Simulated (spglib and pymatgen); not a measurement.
**NaCr(WO4)2 in P2/c**

Space group P2/c (No. 13); a = 9.9799 Å, b = 5.8062 Å, c = 5.0842 Å, α = γ = 90.00°, β = 90.85°

```
atom  site  symmetry       x       y       z
----  ----  --------  ------  ------  ------
Na      2f         2  0.5000  0.3132  0.2500
Cr      2e         2  0.0000  0.3522  0.2500
W       4g         1  0.2339  0.1747  0.7632
O       4g         1  0.1235  0.1241  0.0796
O       4g         1  0.6720  0.0915  0.0501
O       4g         1  0.1069  0.6211  0.0911
O       4g         1  0.3531  0.6239  0.3804
```

Task: Expand the sites to the full conventional cell.

Result: 24 atoms, in fractional coordinates:

```json
[
 {"atom": "Na", "x": "0.5000", "y": "0.3132", "z": "0.2500"},
 {"atom": "Na", "x": "0.5000", "y": "0.6868", "z": "0.7500"},
 {"atom": "Cr", "x": "0.0000", "y": "0.3522", "z": "0.2500"},
 {"atom": "Cr", "x": "0.0000", "y": "0.6478", "z": "0.7500"},
 {"atom": "W", "x": "0.2339", "y": "0.1747", "z": "0.7632"},
 {"atom": "W", "x": "0.2339", "y": "0.8253", "z": "0.2632"},
 {"atom": "W", "x": "0.7661", "y": "0.1747", "z": "0.7368"},
 {"atom": "W", "x": "0.7661", "y": "0.8253", "z": "0.2368"},
 {"atom": "O", "x": "0.1235", "y": "0.1241", "z": "0.0796"},
 {"atom": "O", "x": "0.1235", "y": "0.8759", "z": "0.5796"},
 {"atom": "O", "x": "0.8765", "y": "0.1241", "z": "0.4204"},
 {"atom": "O", "x": "0.8765", "y": "0.8759", "z": "0.9204"},
 {"atom": "O", "x": "0.3280", "y": "0.0915", "z": "0.4499"},
 {"atom": "O", "x": "0.3280", "y": "0.9085", "z": "0.9499"},
 {"atom": "O", "x": "0.6720", "y": "0.0915", "z": "0.0501"},
 {"atom": "O", "x": "0.6720", "y": "0.9085", "z": "0.5501"},
 {"atom": "O", "x": "0.1069", "y": "0.3789", "z": "0.5911"},
 {"atom": "O", "x": "0.1069", "y": "0.6211", "z": "0.0911"},
 {"atom": "O", "x": "0.8931", "y": "0.3789", "z": "0.9089"},
 {"atom": "O", "x": "0.8931", "y": "0.6211", "z": "0.4089"},
 {"atom": "O", "x": "0.3531", "y": "0.3761", "z": "0.8804"},
 {"atom": "O", "x": "0.3531", "y": "0.6239", "z": "0.3804"},
 {"atom": "O", "x": "0.6469", "y": "0.3761", "z": "0.6196"},
 {"atom": "O", "x": "0.6469", "y": "0.6239", "z": "0.1196"}
]
```

Coordinates from mp-18851 of the Materials Project (computed, not measured). By spglib and pymatgen, symprec 0.01 Å.
